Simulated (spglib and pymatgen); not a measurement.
Space group F-43m (No. 216); a = 7.6655 Å, b = 7.6655 Å, c = 7.6655 Å, α = 90.00°, β = 90.00°, γ = 90.00°

```tsv
atom	site	symmetry	x	y	z
La	4a	-43m	0.0000	0.0000	0.0000
Ce	4d	-43m	0.7500	0.7500	0.7500
Os	16e	.3m	0.3752	0.3752	0.3752
```

**Question.** How many optical modes are there at Γ, of which symmetry, and which show in IR and Raman spectra?

**Answer.** Point group -43m, 6 atoms in the primitive cell, 18 modes. Γ = A1 + E + T1 + 4T2. Acoustic: T2. IR active: 3T2. Raman active: A1 + E + 3T2. Silent: T1. (Labels as in phonopy's character tables, standard setting.)

**Question.** State what symmetry allows for the dielectric, piezoelectric and elastic tensors.

**Answer.** 
```
Property                                                                                Value
------------------------  -------------------------------------------------------------------
Point group                                                                              -43m
Centre of inversion                                                                        no
Chiral (Sohncke) group                                                                     no
Spontaneous polarisation                                                            forbidden
Dielectric tensor                                       1 independent; non-zero ε11, ε22, ε33
Piezoelectric tensor                                    1 independent; non-zero d14, d25, d36
Elastic tensor            3 independent; non-zero C11, C12, C13, C22, C23, C33, C44, C55, C66
```

(Cartesian frame: a along x, b in the xy plane; Voigt indices.)

Coordinates from mp-1222924 of the Materials Project (computed, not measured). Analysis: spglib and pymatgen, 0.01 Å.
